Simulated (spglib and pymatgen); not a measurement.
Space group Cmmm (No. 65); a = 9.114 Å, b = 13.072 Å, c = 4.458 Å, α = β = γ = 90.00°

```
atom  site  symmetry       x       y       z
----  ----  --------  ------  ------  ------
Li      8q       ..m  0.1577  0.3417  0.5000
Li      2a       mmm  0.0000  0.0000  0.0000
Li      2c       mmm  0.0000  0.5000  0.5000
Li      4g       2mm  0.3397  0.0000  0.0000
Li      4j       m2m  0.5000  0.3269  0.5000
Li      8p       ..m  0.1846  0.1607  0.0000
Ge      4h       2mm  0.3458  0.5000  0.5000
Ge      4i       m2m  0.0000  0.3201  0.0000
```

Question: Which reflections appear in the electron diffraction pattern down [101]?

Answer: one of each Friedel pair, out to 0.68 1/Å (kinematic intensities, thin crystal, no double diffraction; above 0.5 % of the strongest):

```
hkl      g (1/Å)  d (Å)  I (%)
-------  -------  -----  -----
020        0.153  6.536    2.8
1 1 -1     0.261  3.829     13
1 -1 -1    0.261  3.829     13
040        0.306  3.268    6.9
1 3 -1     0.339  2.948    1.7
1 -3 -1    0.339  2.948    1.7
1 5 -1     0.457  2.189     18
1 -5 -1    0.457  2.189     18
060        0.459  2.179    100
2 0 -2     0.499  2.002    2.6
2 2 -2     0.522  1.914    5.9
2 -2 -2    0.522  1.914    5.9
2 4 -2     0.586  1.707    0.6
2 -4 -2    0.586  1.707    0.6
2 6 -2     0.678  1.474    0.9
2 -6 -2    0.678  1.474    0.9
```

The structure is the DFT-relaxed one (GGA, GGA+U or r2SCAN) of Materials Project entry mp-29630. Worked out with spglib and pymatgen to 0.01 Å.
